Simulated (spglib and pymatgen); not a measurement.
## Gd(CoGe)2: one structure

Here is the system:

```xyz
5
Lattice="-1.9752 1.9752 5.0460 1.9752 -1.9752 5.0460 1.9752 1.9752 -5.0460" Properties=species:S:1:pos:R:3 pbc="T T T"
Gd     0.0000     0.0000     0.0000
Co     1.9752     0.0000     2.5230
Co     0.0000     1.9752     2.5230
Ge     0.0000     0.0000     3.7345
Ge     0.0000     0.0000     6.3574
```

**Question.** Reduce this cell to its standard setting and name the space group.

**Answer.** Tetragonal, point group 4/mmm, Pearson symbol tI10; the primitive cell holds 5 atoms. Sites, in one of the equivalent choices of origin:

Space group I4/mmm (No. 139); a = 3.950 Å, b = 3.950 Å, c = 10.092 Å, α = 90.00°, β = 90.00°, γ = 90.00°

```json
[
 {"atom": "Gd", "site": "2a", "symmetry": "4/mmm", "x": "0.0000", "y": "0.0000", "z": "0.0000"},
 {"atom": "Co", "site": "4d", "symmetry": "-4m2", "x": "0.0000", "y": "0.5000", "z": "0.2500"},
 {"atom": "Ge", "site": "4e", "symmetry": "4mm", "x": "0.0000", "y": "0.0000", "z": "0.3700"}
]
```

Coordinates from mp-542988 of the Materials Project (computed, not measured). Analysis: spglib and pymatgen, 0.01 Å.
